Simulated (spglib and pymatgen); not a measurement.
Ca3Co(SeO3)4: a form to analyse

A powder of Ca3Co(SeO3)4 is tetragonal.

Simulated powder pattern, Cu Kα, λ = 1.54184 Å (kinematic, ideal powder, no thermal factors, no anomalous dispersion; the 18 strongest lines at most, above 1 %, up to 2θ = 90°):

```csv
2θ (°),I/Imax (%)
22.56,100
26.16,41
28.44,23
28.62,19
31.35,7.3
32.56,7.4
32.88,12
36.94,17
37.76,11
39.29,11
40.29,18
44.14,6.1
44.35,12
48.91,9.5
53.17,7.5
56.12,12
56.78,6.2
63.72,6.0
```

**Question.** Assign Miller indices and find the cell.

**Answer.** Centring I, a = b = 7.704 Å, c = 22.828 Å, α = β = γ = 90.00°. Lines: 22.56° (114), 26.16° (211)+(121), 28.44° (123)+(213), 28.62° (116), 31.35° (008), 32.56° (125)+(215), 32.88° (220), 36.94° (303), 37.76° (312)+(132), 39.29° (208), 40.29° (305), 44.14° (316)+(136), 44.35° (219)+(129), 48.91° (141)+(411), 53.17° (420)+(240), 56.12° (336), 56.78° (417)+(147), 63.72° (514)+(154). The structure behind the pattern has space group I4₁/a, origin choice 1 (No. 88); the lines alone need not fix it.

Coordinates from mp-561911 of the Materials Project (computed, not measured). Worked out with spglib and pymatgen to 0.01 Å.
